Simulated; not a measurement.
# Al(100) / 3 layers Au(100) / Al(100): resistance against film thickness, part 2 of 2

Aim: what a thin film of another metal adds to the resistance, first Al(100) / 3 layers Au(100) / Al(100).

unnamed code; plane-wave DFT, PBEsol, PAW files; ballistic transport by layer matching (Landauer), zero bias; PAW set soft_1.

So far. Step 5 (With 8 layers, film layers 8): The conductance of the junction is 4.5e14 S/m², 8.6 % under the 4.9e14 S/m² of the last finished run, within the error estimates, leads' steps apart, of 10 and 11 %. The estimate from the leads' steps, 101 %, is larger still.

### Step 6. With 10 layers, film layers 10

The stack now holds 10 film layers; the k-mesh follows the cell, and the energies span -0.27 to 0.27 eV.

System of this step: Al(100) / 10 layers Au(100) / Al(100). The cell holds 18 atoms: 8 Al and 10 Au. Its edges and angles: a = 2.862 Å, b = 2.862 Å, c = 36.889 Å, α = 90.0°, β = 90.0°, γ = 90.0°. It derives from Al and Au. Regions: lead, 8 atoms (8 Al); films, 10 atoms (10 Au). The structure is stacked along c, and the current runs across the ab planes.

input.yaml

```yaml
crystal:
  lattice:
    - [2.862347037, 0.0, 0.0]
    - [0.0, 2.862347037, 0.0]
    - [0.0, 0.0, 36.8893360204]
  atoms:
    - { symbol: Al, position: [0.0, 0.0, 0.0274331991] }
    - { symbol: Al, position: [0.5, 0.5, 0.0822995973] }
    - { symbol: Al, position: [0.0, 0.0, 0.1371659955] }
    - { symbol: Al, position: [0.5, 0.5, 0.1920323938] }
    - { symbol: Au, position: [0.0, 0.0, 0.2475190336] }
    - { symbol: Au, position: [0.5, 0.5, 0.303625915] }
    - { symbol: Au, position: [0.0, 0.0, 0.3597327964] }
    - { symbol: Au, position: [0.5, 0.5, 0.4158396779] }
    - { symbol: Au, position: [0.0, 0.0, 0.4719465593] }
    - { symbol: Au, position: [0.5, 0.5, 0.5280534407] }
    - { symbol: Au, position: [0.0, 0.0, 0.5841603221] }
    - { symbol: Au, position: [0.5, 0.5, 0.6402672036] }
    - { symbol: Au, position: [0.0, 0.0, 0.696374085] }
    - { symbol: Au, position: [0.5, 0.5, 0.7524809664] }
    - { symbol: Al, position: [0.0, 0.0, 0.8079676062] }
    - { symbol: Al, position: [0.5, 0.5, 0.8628340045] }
    - { symbol: Al, position: [0.0, 0.0, 0.9177004027] }
    - { symbol: Al, position: [0.5, 0.5, 0.9725668009] }
kpoints:
  mp_grid: { grid: [13, 13, 1] }
hamiltonian:
  xc: pbesol
  pseudopotentials: { kind: paw, paw: { folder: soft_1 }, xc_functional: pbe }
scf:
  occupations: { method: fermi_dirac, width: 0.1 }
output:
  transmission:
    leads: [[0, 1]]
    kmesh: [26, 26]
    e_range: [-0.27, 0.27]
    de: 0.036
  write_potential: true
  write_density: true
  volumetric_format: npy
```

Launch:

```sh
$ dft run input.yaml --threads 4 --pin off --max-ram 8192MiB --backend cpu --events-out ev --progress --plain --runs-dir out
```

Wall time 96 s (4 threads of Arm Neoverse V1, shared host); peak memory 1.5 GiB; 6 min of CPU time.

This step gave:

* free energy: -134285.4463 eV
* energy at zero smearing: -134285.3513 eV
* Fermi energy: 15.03 eV
* step of the lead's potential: 35.8 meV
* estimated errors of the lead's conductance: 0, 5.5, 0 % (band edges, k-mesh, distance from neutral)
* conductance of the junction: 4.47e14 S/m²
* junction conductance per cell: 0.4724 G₀
* estimated errors of the junction's conductance: 0.1, 0.9, 10.9, 28.5, 0.2 % (energy step, band edges, k-mesh, leads' steps, distance from neutral)
* area resistance that the stack adds (contact term taken off, spin by spin): 1.585 fΩ m²

Per spin. The transmission, zone mean by energy, zero at the Fermi level:

| energy (eV) | transmission, zone mean |
| --- | --- |
| -0.270 | 0.445 |
| -0.234 | 0.454 |
| -0.198 | 0.457 |
| -0.162 | 0.434 |
| -0.126 | 0.439 |
| -0.090 | 0.470 |
| -0.054 | 0.457 |
| -0.018 | 0.483 |
| 0.018 | 0.472 |
| 0.054 | 0.474 |
| 0.090 | 0.486 |
| 0.126 | 0.488 |
| 0.162 | 0.483 |
| 0.198 | 0.495 |
| 0.234 | 0.496 |
| 0.270 | 0.519 |

The conductance of the junction is 4.5e14 S/m², 0.32 % over the 4.5e14 S/m² of the last finished run, within the error estimates, leads' steps apart, of 11 and 11 %. The estimate from the leads' steps, 28 %, is larger still.

### Step 7. The ladder

Times are for 4 threads of Arm Neoverse V1, shared host. The series side by side:

| no. | film layers | area resistance that the stack adds (contact term taken off, spin by spin) (fΩ m²) | conductance of the junction (S/m²) | time | memory (GiB) |
| --- | --- | --- | --- | --- | --- |
| 1 | 3 | 1.208 | 5.37e14 | 1.9 min | 0.70 |
| 2 | 5 | 1.527 | 4.59e14 | 60 s | 0.91 |
| 3 | 6 | 1.399 | 4.87e14 | 63 s | 0.94 |
| 4 | 8 | 1.592 | 4.45e14 | 79 s | 1.2 |
| 5 | 10 | 1.585 | 4.47e14 | 96 s | 1.5 |

### Step 8. With 5 layers

The same run once more with an input made wrong on purpose.

This step: plane-wave DFT, PBEsol, PAW files; ballistic transport by layer matching (Landauer), zero bias; changed: output.transmission.e_range = [1, -1], scf.max_iter = 80.

System of this step: Al(100) / 5 layers Au(100) / Al(100). The cell holds 14 atoms: 9 Al and 5 Au. Its edges and angles: a = 2.862 Å, b = 2.862 Å, c = 28.565 Å, α = 90.0°, β = 90.0°, γ = 90.0°. It derives from Al and Au. Regions: lead, 9 atoms (9 Al); films, 5 atoms (5 Au). The structure is stacked along c, and the current runs across the ab planes.

input.yaml

```yaml
crystal:
  lattice:
    - [2.862347037, 0.0, 0.0]
    - [0.0, 2.862347037, 0.0]
    - [0.0, 0.0, 28.5645930102]
  atoms:
    - { symbol: Al, position: [0.0, 0.0, 0.0354282135] }
    - { symbol: Al, position: [0.5, 0.5, 0.1062846405] }
    - { symbol: Al, position: [0.0, 0.0, 0.1771410676] }
    - { symbol: Al, position: [0.5, 0.5, 0.2479974946] }
    - { symbol: Au, position: [0.0, 0.0, 0.3196549238] }
    - { symbol: Au, position: [0.5, 0.5, 0.3921133551] }
    - { symbol: Au, position: [0.0, 0.0, 0.4645717865] }
    - { symbol: Au, position: [0.5, 0.5, 0.5370302179] }
    - { symbol: Au, position: [0.0, 0.0, 0.6094886492] }
    - { symbol: Al, position: [0.5, 0.5, 0.6811460784] }
    - { symbol: Al, position: [0.0, 0.0, 0.7520025054] }
    - { symbol: Al, position: [0.5, 0.5, 0.8228589324] }
    - { symbol: Al, position: [0.0, 0.0, 0.8937153595] }
    - { symbol: Al, position: [0.5, 0.5, 0.9645717865] }
kpoints:
  mp_grid: { grid: [13, 13, 1] }
hamiltonian:
  xc: pbesol
  pseudopotentials: { kind: paw, paw: { folder: soft_1 }, xc_functional: pbe }
scf:
  occupations: { method: fermi_dirac, width: 0.1 }
  max_iter: 80
output:
  transmission: { leads: [[0, 1]], kmesh: [26, 26], e_range: [1, -1], de: 0.036 }
  write_potential: true
  write_density: true
  volumetric_format: npy
```

Run time: 0.12 s. Hardware: 4 threads; peak memory 0.078 GiB.

The run ended with an error.

The program's message: “Error: invalid value for `output.transmission.e_range`: [1, -1] eV must be finite with min < max”

The change that led to it: output.transmission.e_range = [1, -1].

### Step 9. Results

```yaml
area_resistance_3_layers: 1.21 fΩ m²
area_resistance_5_layers: 1.53 fΩ m²
area_resistance_6_layers: 1.40 fΩ m²
area_resistance_8_layers: 1.59 fΩ m²
area_resistance_10_layers: 1.59 fΩ m²
```

**Reading.** The stack adds 1.2 fΩ m² with 3 layers and 1.6 fΩ m² with 10. From 5 layers on no step exceeds the two runs' error estimates together, as expected where only the two interfaces scatter; half the mean, 0.76 fΩ m², is a rough coherent figure for one interface. Atoms sit on ideal sites and aren't relaxed. Spin-orbit coupling is left out, which matters for Au. A lead's potential steps by up to 36 meV from period to period, which the log calls too much, so longer leads could move the result. The program's error estimates for the conductances, leads' steps apart, run from 8.6 to 11 %. The program's estimate of the error from the leads' steps alone runs to 101 %. Au(100) is compressed by 0.74 % in plane to fit Al(100), at its own atomic volume.

[Logs are printed without paths, hosts, clocks, repeated set-up lines and the standing remarks that a program may print on its own settings, such as how far it seeks lower states.]

[Hosts, paths, dates, database ids (printed as entryN), source tags and the programs' standing remarks are cut or masked in the printed files.]
